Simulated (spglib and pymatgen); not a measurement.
# BaPdF4: a form to analyse

A powder of BaPdF$_{4}$ is tetragonal.

Simulated powder pattern, Cu Kα1, λ = 1.54056 Å (kinematic, ideal powder, no thermal factors, no anomalous dispersion; the 18 strongest lines at most, above 1 %, up to 2θ = 90°):

```
2θ (°)  I/Imax (%)
------  ----------
26.06          100
28.76           28
32.87          6.1
33.30          3.3
41.12           16
44.23           30
49.34           34
53.62           12
54.69           13
66.12          6.7
67.47          7.4
69.73          7.9
70.65           11
76.34          3.6
77.11          7.7
80.90          7.8
83.52          4.0
85.14          3.7
```

Task: What lattice and cell parameters give these lines?

Result: Centring I, a = b = 6.203 Å, c = 10.890 Å, α = β = γ = 90.00°. Lines: 26.06° (112), 28.76° (200), 32.87° (004), 33.30° (211), 41.12° (220), 44.23° (204), 49.34° (312), 53.62° (224), 54.69° (116), 66.12° (332), 67.47° (420), 69.73° (404), 70.65° (316), 76.34° (208), 77.11° (424), 80.90° (512), 83.52° (228), 85.14° (336). The structure behind the pattern has space group I4/mcm (No. 140); the lines alone need not fix it.

Coordinates from mp-12623 of the Materials Project (computed, not measured). By spglib and pymatgen, symprec 0.01 Å.
